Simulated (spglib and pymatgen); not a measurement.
Space group I4/mmm (No. 139); a = b = 4.1630 Å, c = 9.5192 Å, α = β = γ = 90.00°

```tsv
atom	site	symmetry	x	y	z
Dy	2a	4/mmm	0.0000	0.0000	0.0000
Si	4e	4mm	0.0000	0.0000	0.3677
Ru	4d	-4m2	0.0000	0.5000	0.2500
```

Q: Expand the sites to the full conventional cell.

A: 10 atoms, in fractional coordinates:

```tsv
atom	x	y	z
Dy	0.0000	0.0000	0.0000
Dy	0.5000	0.5000	0.5000
Si	0.0000	0.0000	0.3677
Si	0.0000	0.0000	0.6323
Si	0.5000	0.5000	0.1323
Si	0.5000	0.5000	0.8677
Ru	0.0000	0.5000	0.2500
Ru	0.0000	0.5000	0.7500
Ru	0.5000	0.0000	0.2500
Ru	0.5000	0.0000	0.7500
```

The structure is the DFT-relaxed one (GGA, GGA+U or r2SCAN) of Materials Project entry mp-4177. Worked out with spglib and pymatgen to 0.01 Å.
